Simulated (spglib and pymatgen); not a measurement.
**La3(GeRh)2 structure problem**

```cif
data_Ge8La12Rh8
_chemical_formula_sum 'La12 Ge8 Rh8'
_space_group_name_H-M_alt 'Pbcm'
_space_group_IT_number 57
_space_group_name_Hall '-P 2c 2b'
_cell_length_a 5.71039
_cell_length_b 8.28218
_cell_length_c 13.64941
_cell_angle_alpha 90.000
_cell_angle_beta 90.000
_cell_angle_gamma 90.000
loop_
_atom_site_label
_atom_site_type_symbol
_atom_site_symmetry_multiplicity
_atom_site_Wyckoff_symbol
_atom_site_fract_x
_atom_site_fract_y
_atom_site_fract_z
_atom_site_occupancy
La1 La 4 d 0.65027 0.25435 0.25000 1
La2 La 8 e 0.15631 0.39474 0.09650 1
Ge1 Ge 4 d 0.15263 0.10532 0.25000 1
Ge2 Ge 4 c 0.65513 0.25000 0.00000 1
Rh1 Rh 8 e 0.38772 0.04240 0.09192 1
```

Task: List the strongest reflections for Cu Kα radiation (λ = 1.54184 Å).

Result: Simulated powder pattern, Cu Kα, λ = 1.54184 Å (kinematic, ideal powder, no thermal factors, no anomalous dispersion; the 30 strongest lines at most, above 1 %, up to 2θ = 90°):

```json
[
 {"2θ (°)": "15.52", "d (Å)": "5.710", "I/Imax (%)": "11", "hkl": "(100)"},
 {"2θ (°)": "22.97", "d (Å)": "3.872", "I/Imax (%)": "9.7", "hkl": "(112)"},
 {"2θ (°)": "25.15", "d (Å)": "3.540", "I/Imax (%)": "15", "hkl": "(022)"},
 {"2θ (°)": "27.28", "d (Å)": "3.269", "I/Imax (%)": "10", "hkl": "(113)"},
 {"2θ (°)": "27.40", "d (Å)": "3.256", "I/Imax (%)": "8.4", "hkl": "(121)"},
 {"2θ (°)": "29.16", "d (Å)": "3.063", "I/Imax (%)": "24", "hkl": "(023)"},
 {"2θ (°)": "29.69", "d (Å)": "3.009", "I/Imax (%)": "8.6", "hkl": "(122)"},
 {"2θ (°)": "32.42", "d (Å)": "2.762", "I/Imax (%)": "56", "hkl": "(114)"},
 {"2θ (°)": "33.19", "d (Å)": "2.699", "I/Imax (%)": "100", "hkl": "(123)+(210)"},
 {"2θ (°)": "33.85", "d (Å)": "2.648", "I/Imax (%)": "21", "hkl": "(211)"},
 {"2θ (°)": "34.04", "d (Å)": "2.633", "I/Imax (%)": "48", "hkl": "(024)"},
 {"2θ (°)": "36.14", "d (Å)": "2.485", "I/Imax (%)": "87", "hkl": "(130)"},
 {"2θ (°)": "37.61", "d (Å)": "2.391", "I/Imax (%)": "22", "hkl": "(124)"},
 {"2θ (°)": "38.79", "d (Å)": "2.321", "I/Imax (%)": "99", "hkl": "(213)"},
 {"2θ (°)": "39.62", "d (Å)": "2.275", "I/Imax (%)": "39", "hkl": "(006)"},
 {"2θ (°)": "41.39", "d (Å)": "2.181", "I/Imax (%)": "20", "hkl": "(133)"},
 {"2θ (°)": "42.71", "d (Å)": "2.117", "I/Imax (%)": "10", "hkl": "(214)+(125)"},
 {"2θ (°)": "46.66", "d (Å)": "1.947", "I/Imax (%)": "20", "hkl": "(140)"},
 {"2θ (°)": "51.03", "d (Å)": "1.790", "I/Imax (%)": "11", "hkl": "(143)"},
 {"2θ (°)": "53.40", "d (Å)": "1.716", "I/Imax (%)": "10", "hkl": "(234)+(321)"},
 {"2θ (°)": "54.70", "d (Å)": "1.678", "I/Imax (%)": "26", "hkl": "(136)"},
 {"2θ (°)": "56.96", "d (Å)": "1.617", "I/Imax (%)": "23", "hkl": "(323)"},
 {"2θ (°)": "58.38", "d (Å)": "1.581", "I/Imax (%)": "12", "hkl": "(217)"},
 {"2θ (°)": "61.78", "d (Å)": "1.502", "I/Imax (%)": "11", "hkl": "(153)"},
 {"2θ (°)": "65.37", "d (Å)": "1.428", "I/Imax (%)": "9.9", "hkl": "(400)"},
 {"2θ (°)": "66.75", "d (Å)": "1.401", "I/Imax (%)": "15", "hkl": "(340)"},
 {"2θ (°)": "71.33", "d (Å)": "1.322", "I/Imax (%)": "11", "hkl": "(219)"},
 {"2θ (°)": "71.40", "d (Å)": "1.321", "I/Imax (%)": "10", "hkl": "(254)"},
 {"2θ (°)": "71.41", "d (Å)": "1.321", "I/Imax (%)": "9.2", "hkl": "(063)"},
 {"2θ (°)": "89.71", "d (Å)": "1.093", "I/Imax (%)": "12", "hkl": "(270)"}
]
```

The structure is the DFT-relaxed one (GGA, GGA+U or r2SCAN) of Materials Project entry mp-1211651. Worked out with spglib and pymatgen to 0.01 Å.
